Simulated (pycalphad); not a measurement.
CALPHAD calculation (pycalphad, COST 507 light-alloy database (1999)), 1 atm. The data set is of 1999 and partly superseded. Diffusion is slow at the low end, where real alloys seldom reach equilibrium.

Molar enthalpy of Mg-0.0999Al (wt.%) in equilibrium (SER reference):

```csv
T (°C),H (kJ/mol),phases
777,30.58,liquid
737,29.20,liquid
697,27.83,liquid
677,27.14,liquid
657,26.46,liquid
637,17.34,hcp
617,16.70,hcp
577,15.44,hcp
537,14.21,hcp
497,12.99,hcp
457,11.80,hcp
417,10.62,hcp
377,9.46,hcp
337,8.32,hcp
297,7.20,hcp
257,6.10,hcp
217,5.01,hcp
177,3.93,hcp
137,2.87,hcp
97,1.83,hcp
```

Cooling from 657 °C to 637 °C, across the freezing range, releases 9.1 kJ/mol, or 375 J/g. The slope is 34 J/(mol K) in the liquid and 32 J/(mol K) just below the solidus, where it includes any heat of precipitation. Liquidus 649 °C, solidus 648 °C. Changes were sought between steps of 20 K, so a narrower field can be missed.
